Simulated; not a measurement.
disilene (H₄Si₂), singlet, at a GFN2-xTB geometry; MP2/cc-pVTZ.

The program was given this input:
Input for the program:
```yaml
crystal:
  periodic: [false, false, false]
  atoms:
    - {symbol: Si, position_ang: [-1.05350949, -0.05323588, -0.30271523]}
    - {symbol: Si, position_ang: [1.05554370, 0.05565741, 0.30727374]}
    - {symbol: H, position_ang: [-1.93205500, 1.09221829, -0.03288854]}
    - {symbol: H, position_ang: [-1.86772464, -1.21039057, 0.09173316]}
    - {symbol: H, position_ang: [1.91897679, -1.10625507, 0.05619987]}
    - {symbol: H, position_ang: [1.85232406, 1.19052591, -0.17886356]}
basis:
  gaussian:
    orbitals: cc-pVTZ
magnetization: {spin_polarized: false}
correlation: {method: mp2}
```

### Question
Write the output that the program gives for this input, abridged.

### Answer

```
Functional definition: HF
711 factors; integrals over basis functions are off by at most 1.0e-3 eV
mean field evaluation 1: about -15785.3299 eV, gradient 1.2e1 eV
mean field evaluation 2: about -15785.3355 eV, gradient 1.2e1 eV
mean field evaluation 4: about -15786.2553 eV, gradient 5.0e-1 eV
mean field evaluation 8: about -15786.2576 eV, gradient 7.3e-4 eV
mean field -15786.25756103 eV, -580.1342650582 hartree, gradient 6.5e-6 eV, S^2 0.000000; 0 other end points of the search recorded, 0 dependent functions left out; unrestricted orbitals would lower it
10 core orbitals not correlated
reference -15786.25756103 eV, -580.1342650582 hartree; 6, 6 occupied and 108, 108 virtual orbitals, 711 factors
second order -6.73732146 eV of doubles, -0.00000000 eV of singles
Total energy: -15792.99488249 eV, -580.3818570550 hartree
```
